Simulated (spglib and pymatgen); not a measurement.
Here is the system:

```
K3ZnH5
1.0
   -3.73373     3.73373     5.55603
    3.73373    -3.73373     5.55603
    3.73373     3.73373    -5.55603
K Zn H
6 2 10
Cartesian
  5.07570   1.34198   0.00000
 -1.34198   2.39175   5.55603
  2.39175   1.34198   5.55603
  1.34198   2.39175   0.00000
  0.00000   0.00000   2.77802
  0.00000   0.00000   8.33405
  3.73373   0.00000   2.77802
  0.00000   3.73373   2.77802
  4.66648   0.93276   3.75788
 -0.93276   2.80097   1.79816
 -0.93276   4.66648   3.75788
  4.66648  -0.93276   1.79816
  2.80097  -0.93276   3.75788
  0.93276   4.66648   1.79816
  0.93276   2.80097   3.75788
  2.80097   0.93276   1.79816
  0.00000   0.00000   5.55603
  0.00000   0.00000   0.00000
```

Task: Determine the space group and list the independent atoms.

Result: Tetragonal, point group 4/mmm, Pearson symbol tI36; the primitive cell holds 18 atoms. Sites, in one of the equivalent choices of origin:

Space group I4/mcm (No. 140); a = 7.467 Å, b = 7.467 Å, c = 11.112 Å, α = 90.00°, β = 90.00°, γ = 90.00°

```
atom  site  symmetry       x       y       z
----  ----  --------  ------  ------  ------
K       8h      m.2m  0.1797  0.3203  0.0000
K       4a       422  0.0000  0.0000  0.2500
Zn      4b      -42m  0.0000  0.5000  0.2500
H      16l       ..m  0.3751  0.1249  0.1618
H       4c     4/m..  0.0000  0.0000  0.0000
```

Coordinates from mp-643270 of the Materials Project (computed, not measured). Worked out with spglib and pymatgen to 0.01 Å.
